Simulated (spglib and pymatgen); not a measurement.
# Nb₂C: one structure

This cell was written in a non-standard basis with a shifted origin.

```cif
data_C4Nb8
_chemical_formula_sum 'C4 Nb8'
_space_group_name_H-M_alt 'P 1'
_space_group_IT_number 1
_cell_length_a 3.10630
_cell_length_b 11.46446
_cell_length_c 12.11228
_cell_angle_alpha 28.714
_cell_angle_beta 90.000
_cell_angle_gamma 105.721
loop_
_space_group_symop_operation_xyz
  'x, y, z'
loop_
_atom_site_label
_atom_site_type_symbol
_atom_site_fract_x
_atom_site_fract_y
_atom_site_fract_z
_atom_site_occupancy
C1 C 0.23427 0.27272 0.90190 1
C2 C 0.48535 0.02380 0.40190 1
C3 C 0.46453 0.00298 0.92272 1
C4 C 0.21345 0.25190 0.42272 1
Nb1 Nb 0.89206 0.43051 0.16593 1
Nb2 Nb 0.16284 0.20129 0.14584 1
Nb3 Nb 0.80674 0.84519 0.65869 1
Nb4 Nb 0.53596 0.07441 0.67878 1
Nb5 Nb 0.62990 0.66835 0.17878 1
Nb6 Nb 0.39930 0.93775 0.15869 1
Nb7 Nb 0.29950 0.33795 0.66593 1
Nb8 Nb 0.06890 0.60735 0.64584 1
```

**Question.** Find the space group, the conventional cell and the occupied Wyckoff positions.

**Answer.** Orthorhombic, point group mmm, Pearson symbol oP12; the primitive cell holds 12 atoms. Sites, in one of the equivalent choices of origin:

Space group Pnma (No. 62); a = 11.0356 Å, b = 3.1063 Å, c = 4.9923 Å, α = β = γ = 90.00°

```
atom  site  symmetry       x       y       z
----  ----  --------  ------  ------  ------
Nb      4c       .m.  0.2030  0.2500  0.2335
Nb      4c       .m.  0.0463  0.2500  0.7464
C       4c       .m.  0.1245  0.7500  0.4896
```

Coordinates from mp-569989 of the Materials Project (computed, not measured). Worked out with spglib and pymatgen to 0.01 Å.
